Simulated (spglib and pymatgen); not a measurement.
```cif
data_La2O2Sb2Zn2
_chemical_formula_sum 'La2 Zn2 Sb2 O2'
_space_group_name_H-M_alt 'P4/nmm :1'
_space_group_IT_number 129
_space_group_name_Hall 'P 4ab 2ab -1ab'
_cell_length_a 4.24629
_cell_length_b 4.24629
_cell_length_c 9.66610
_cell_angle_alpha 90.000
_cell_angle_beta 90.000
_cell_angle_gamma 90.000
loop_
_space_group_symop_operation_xyz
  'x, y, z'
  '-y+1/2, x+1/2, z'
  '-x, -y, z'
  'y+1/2, -x+1/2, z'
  'x+1/2, -y+1/2, -z'
  '-y, -x, -z'
  '-x+1/2, y+1/2, -z'
  'y, x, -z'
  '-x+1/2, -y+1/2, -z'
  'y, -x, -z'
  'x+1/2, y+1/2, -z'
  '-y, x, -z'
  '-x, y, z'
  'y+1/2, x+1/2, z'
  'x, -y, z'
  '-y+1/2, -x+1/2, z'
loop_
_atom_site_label
_atom_site_type_symbol
_atom_site_symmetry_multiplicity
_atom_site_Wyckoff_symbol
_atom_site_fract_x
_atom_site_fract_y
_atom_site_fract_z
_atom_site_occupancy
La1 La 2 c 0.50000 0.00000 0.11931 1
Zn1 Zn 2 b 0.50000 0.50000 0.50000 1
Sb1 Sb 2 c 0.00000 0.50000 0.31985 1
O1 O 2 a 0.00000 0.00000 0.00000 1
```

Problem. Decompose the zone-centre vibrations into irreducible representations and say which are IR or Raman active.

Solution. Point group 4/mmm, 8 atoms in the primitive cell, 24 modes. Γ = 2A1g + 2B1g + 4Eg + 4A2u + 4Eu. Acoustic: A2u + Eu. IR active: 3A2u + 3Eu. Raman active: 2A1g + 2B1g + 4Eg. Silent: none. (Labels as in phonopy's character tables, standard setting.)

Coordinates from mp-12515 of the Materials Project (computed, not measured). (spglib and pymatgen; tolerance 0.01 Å.)
